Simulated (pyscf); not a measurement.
Thermochemistry of product channels of C⁻≡NH⁺ + CH₃• on the doublet surface, in kcal/mol, from CCSD(T)/def2-TZVPP + ΔMP2(QZVPP) energies (ideal gas, 1 atm, RRHO with modes under 100 cm⁻¹ raised to 100, one conformer, R ln 2 for chiral ones without a mode under 150 cm⁻¹). Optimised with ωB97X-D3(BJ)/def2-SVP in PySCF. Correlated levels are frozen-core, on RHF or UHF. ΔMP2 is the change of the MP2 total energy from the triple- to the quadruple-zeta basis.

```json
[
 {"products": "•H₂C–CH=NH", "ΔE": "-33.2", "ΔH(298 K)": "-29.2", "ΔG(900 K)": "+1.8", "ΔG(1200 K)": "+12.3"},
 {"products": "H₃C–C•=NH", "ΔE": "[?]", "ΔH(298 K)": "-21.6", "ΔG(900 K)": "+7.1", "ΔG(1200 K)": "+16.9"},
 {"products": "•HC=N–CH₃", "ΔE": "-19.6", "ΔH(298 K)": "-15.4", "ΔG(900 K)": "+13.9", "ΔG(1200 K)": "+23.9"},
 {"products": "•C≡N + CH₄", "ΔE": "+6.5", "ΔH(298 K)": "+8.6", "ΔG(900 K)": "+12.0", "ΔG(1200 K)": "+13.7"},
 {"products": "H₃C–CH=N•", "ΔE": "[?]", "ΔH(298 K)": "-31.9", "ΔG(900 K)": "-2.5", "ΔG(1200 K)": "+7.6"}
]
```

Problem. Fill in the missing entries.

Solution. 
- H₃C–C•=NH, ΔE: -25.5
- H₃C–CH=N•, ΔE: -36.0

The channel to •H₂C–CH=NH turns unfavourable between 298 and 1200 K (ΔG from -19.3 kcal/mol to +12.3 kcal/mol). The channel to H₃C–C•=NH turns unfavourable between 298 and 1200 K (ΔG from -12.4 kcal/mol to +16.9 kcal/mol). The channel to •HC=N–CH₃ turns unfavourable between 298 and 1200 K (ΔG from -6.1 kcal/mol to +23.9 kcal/mol).

These are energies of the channels, which say nothing of barriers. C⁻≡NH⁺ lies 12.5 kcal/mol over its isomer HC≡N (electronic energy, ωB97M-D3(BJ)). The CCSD(T) − MP2 part came from the unnamed code, without density fitting, on the same reference. An open-shell T1 diagnostic exceeds 0.045. A UHF reference is spin-contaminated (<S²> up to 1.14), which harms MP2 most.
